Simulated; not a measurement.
A run for the program: R-RI-MP2/cc-pVQZ on C2H8BN (SMILES BN(C)C), a point of a torsion scan. Files ending in .json are basis or fitting sets from the Basis Set Exchange.

Input for the program:
```yaml
crystal:
  periodic: [false, false, false]
  atoms:
    - {symbol: B, position_ang: [-0.84134112, 1.22226509, 0.58342799]}
    - {symbol: N, position_ang: [-0.30234388, 0.12941718, -0.05861305]}
    - {symbol: C, position_ang: [0.54918984, -0.84942247, 0.57735446]}
    - {symbol: C, position_ang: [-0.51719423, -0.18254590, -1.45300595]}
    - {symbol: H, position_ang: [-1.52205297, 1.96250496, -0.01818030]}
    - {symbol: H, position_ang: [-0.60937479, 1.39176567, 1.71951573]}
    - {symbol: H, position_ang: [0.10059699, -1.84696247, 0.51792801]}
    - {symbol: H, position_ang: [0.69432614, -0.59172713, 1.62257252]}
    - {symbol: H, position_ang: [1.52622420, -0.88886328, 0.08373063]}
    - {symbol: H, position_ang: [-1.15922264, 0.56732547, -1.90634266]}
    - {symbol: H, position_ang: [0.43518462, -0.20648029, -1.99356871]}
    - {symbol: H, position_ang: [-0.99040876, -1.16465308, -1.55958310]}
basis:
  gaussian:
    orbitals: cc-pVQZ
    fitting: {mean_field: def2-universal-JKFIT, correlation: cc-pVQZ-RIFIT.json}
magnetization: {spin_polarized: false}
correlation: {method: mp2, electrons: outside_noble_gas}
scf: {lower_state_search: off}
```

Program output:

```
WARN dft: RAYON_NUM_THREADS=1 ignored (pool sized by the plan → 1); use --threads N
Functional definition: HF
these checks for a lower state are left out or cut short: stability, starts, cluster_reference, orbital_swaps, neighbouring_geometries, increment
integrals: 0.74 GiB planned
446 factors; integrals over basis functions are off by at most 4.1e0 eV
mean field: 1.13 GiB planned
mean field evaluation 1: about -4340.2749 eV, gradient 3.3e1 eV
mean field evaluation 2: about -4342.7169 eV, gradient 1.5e1 eV
mean field evaluation 4: about -4343.2885 eV, gradient 7.9e-1 eV
mean field -4343.29085616 eV, -159.6129949757 hartree, gradient 1.7e-6 eV, S^2 0.000000; 0 other end points of the search recorded, 0 dependent functions left out
4 core orbitals not correlated
968 factors; their error is unknown
reference -4343.29085616 eV, -159.6129949757 hartree; 12, 12 occupied and 444, 444 virtual orbitals, 968 factors
second order -19.54615899 eV of doubles, -0.00000000 eV of singles
Total energy: -4362.83701515 eV, -160.3313030697 hartree
Checks for a lower state left out: stability, starts, cluster_reference, orbital_swaps, neighbouring_geometries, increment
```

The calculation finished and met its thresholds.

Cost: roughly 6 core-seconds.
